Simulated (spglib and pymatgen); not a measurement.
Space group I4/mmm (No. 139); a = 4.0785 Å, b = 4.0785 Å, c = 12.7458 Å, α = 90.00°, β = 90.00°, γ = 90.00°

| atom | site | symmetry | x | y | z |
|---|---|---|---|---|---|
| Sr | 4e | 4mm | 0.0000 | 0.0000 | 0.3527 |
| Hf | 2a | 4/mmm | 0.0000 | 0.0000 | 0.0000 |
| O | 4c | mmm. | 0.0000 | 0.5000 | 0.0000 |
| O | 4e | 4mm | 0.0000 | 0.0000 | 0.1637 |

In the conventional cell, repeated periodically, the Hf atom at (0.0000, 0.0000, 0.0000) of the first cell is replaced by Sc; no atom relaxes.

Task: What space group results, and how do the sites split?

Result: Tetragonal, point group 4/mmm (order 16, from 16), Pearson symbol tP14. Geometry alone; nothing is said of energy. Sites in one of the equivalent settings:

Space group P4/mmm (No. 123); a = 4.079 Å, b = 4.079 Å, c = 12.746 Å, α = 90.00°, β = 90.00°, γ = 90.00°

```tsv
atom	site	symmetry	x	y	z
Sr	2h	4mm	0.5000	0.5000	0.1473
Sr	2g	4mm	0.0000	0.0000	0.3527
Sc	1a	4/mmm	0.0000	0.0000	0.0000
O	2f	mmm.	0.0000	0.5000	0.0000
O	2h	4mm	0.5000	0.5000	0.3363
O	2g	4mm	0.0000	0.0000	0.1637
Hf	1d	4/mmm	0.5000	0.5000	0.5000
O	2e	mmm.	0.0000	0.5000	0.5000
```

Coordinates from mp-768305 of the Materials Project (computed, not measured). Worked out with spglib and pymatgen to 0.01 Å.
